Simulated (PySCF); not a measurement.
C₂H₂, SMILES [C]=C (connectivity only; charge and spin as stated), neutral, multiplicity 1.

Geometry: PBE-D3(BJ)/def2-TZVPD. The isomer is the one that the SMILES or the coordinates give; other isomers of the formula were not compared.

Method: PBE-D3(BJ)/def2-TZVPD run with PySCF 2.14.0.

No scaling factor is applied to the harmonic values.

Computed harmonic wavenumbers and intensities:
```csv
mode,ν (cm⁻¹),IR (km/mol),moving atoms (share of kinetic energy)
1,218,6.2,"H 73 %, C 27 %"
2,692,77.3,"H 73 %, C 27 %"
3,1150,29.7,H 92 %
4,1671,96.4,C 94 %
5,3048,53.9,H 94 %
6,3123,25.5,"H 90 %, C 10 %"
```
